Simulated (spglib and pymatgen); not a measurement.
In6WO12: a form to analyse

This cell was written in a non-standard basis with a shifted origin.

```
CELL_PARAMETERS angstrom
     -4.76748     2.75250     2.98980
      9.53495     0.00000     0.00000
     -4.76748     8.25751     0.00000
ATOMIC_POSITIONS crystal
  In 0.10654 0.53877 0.77595
  In 0.10654 0.35562 0.31083
  In 0.24098 0.00122 0.03153
  In 0.24098 0.28319 0.84838
  In 0.10654 0.07365 0.49398
  In 0.24098 0.81807 0.56641
  O  0.35684 0.27229 0.99542
  O  0.81728 0.38296 0.27377
  O  0.99068 0.26497 0.76505
  O  0.81728 0.71999 0.46664
  O  0.99068 0.50266 0.58463
  O  0.53024 0.78101 0.21275
  O  0.81728 0.57583 0.12961
  O  0.53024 0.97388 0.06859
  O  0.35684 0.85418 0.75773
  O  0.99068 0.08455 0.34694
  O  0.35684 0.09187 0.57731
  O  0.53024 0.63685 0.87572
  W  0.17376 0.67842 0.17118
```

**Question.** What is the symmetry of this crystal? Give space group, standard cell and sites.

**Answer.** Trigonal, point group -3, Pearson symbol hR19; the primitive cell holds 19 atoms. Sites, in one of the equivalent choices of origin:

Space group R-3, hexagonal axes (No. 148); a = b = 9.5350 Å, c = 8.9694 Å, α = β = 90.00°, γ = 120.00°

```json
[
 {"atom": "In", "site": "18f", "symmetry": "1", "x": "0.1172", "y": "0.4176", "z": "0.0224"},
 {"atom": "W", "site": "3a", "symmetry": "-3.", "x": "0.0000", "y": "0.0000", "z": "0.0000"},
 {"atom": "O", "site": "18f", "symmetry": "1", "x": "0.1995", "y": "0.2186", "z": "0.3944"},
 {"atom": "O", "site": "18f", "symmetry": "1", "x": "0.1766", "y": "0.0162", "z": "0.1188"}
]
```

Structure: Materials Project mp-20099, relaxed with DFT. Worked out with spglib and pymatgen to 0.01 Å.
